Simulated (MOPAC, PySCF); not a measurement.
CH$_{3}$Br$_{3}$GeO, SMILES `[Br][Ge]([Br])([Br])[O]C` (C–O–Ge–Br torsion 60°), neutral singlet in the gas phase. 

Cartesian coordinates (Å):
```xyz
9

C      1.4580    -0.1733     0.0433
O      0.4277     0.6997    -0.3651
Ge    -1.2564     0.2926    -0.1094
Br    -1.6586     0.0105     2.1279
Br    -2.4645     2.0233    -0.9434
Br    -1.7592    -1.6610    -1.1947
H      1.3923    -1.1518    -0.4636
H      2.4130     0.2978    -0.2298
H      1.4477    -0.3378     1.1349
```
Charge 0, spin multiplicity 1.

All levels are single points at this geometry (PBE0-D3(BJ)/def2-SVP); Pople sets use spherical d functions. Orbital energies aren't observables, and empty levels follow the basis.

AM1 in MOPAC gives gap (eV) = 9.04.

### Question
Estimate the gap (eV) from each of these levels: PBE-D3(BJ)/def2-TZVP in PySCF; PBE0-D3(BJ)/def2-TZVP in PySCF; BP86/6-31G* in PySCF; PBE/6-31G* in PySCF; PM3 in MOPAC.

### Answer

```tsv
level	gap (eV)
PBE-D3(BJ)/def2-TZVP in PySCF	4.03
PBE0-D3(BJ)/def2-TZVP in PySCF	6.37
BP86/6-31G* in PySCF	3.86
PBE/6-31G* in PySCF	3.89
PM3 in MOPAC	8.92
```
